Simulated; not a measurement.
Energy from pressure between two volumes: LiCl (I4mm, 2 atoms in the cell)

```xyz
2
Lattice="0.0000 2.5777 2.5777 2.5777 0.0000 2.5777 2.5777 2.5777 0.0000" Properties=species:S:1:pos:R:3 pbc="T T T"
Li     0.0000     0.0000     0.0500
Cl     2.5777     2.5777     2.5777
```

Computed with PBEsol, default PAW files made with PBE (plane waves).

Settings: basis.ecutwfc = 1010 eV; kpoints.mp_grid.grid = 8 8 8; hamiltonian.xc = pbesol; hamiltonian.pseudopotentials = {kind: paw} (the program's default PAW files); scf.occupations.method = fermi_dirac; scf.occupations.width = 0.05 eV. This cutoff ends a ladder whose last two steps agree within 1 meV/atom.

The second cell is the first with its lattice scaled by 0.98, at the same fractional positions.

The starting cell has typed, rounded lattice constants, without a prior relaxation at this level. Its lattice was rescaled by up to half a per cent. One atom was moved a little off its site on purpose. The program's pressure includes its estimate of the finite-basis (Pulay) stress.

| cell | volume (Å³/atom) | pressure (GPa) | F less the first cell's (meV/atom) |
|---|---|---|---|
| first | 17.1278 | -1.64 | 0.00 |
| second | 16.1206 | 0.28 | ? |

Task: Estimate the energy of the second cell from the pressures, and the bulk modulus between the two volumes.

Result: With P = −dF/dV, the trapezoid gives ΔF ≈ −(P₁ + P₂)/2 · ΔV = −(-0.680 GPa) · (-1.0072 Å³) = -4.27 meV/atom (1 eV/Å³ = 160.22 GPa). The modulus at fixed fractional positions is B = −ΔP/Δln V = 32 GPa, a mean over the interval. P(V) is curved, so the trapezoid lies high by about |ΔV|³·B·(1 + B′)/(12·V̄²) = 0.30 meV/atom for an assumed B′ = 4, which leaves -4.57 meV/atom. The runs gave -4.61 meV/atom, a miss of 0.04 meV/atom. Cases were kept where this miss is small, so the page shows the method and is no test of it.

Left out of this page: 15 runs of the series outside the window shown, repeating another row's setting, or not comparable.

Keys are those of the program.
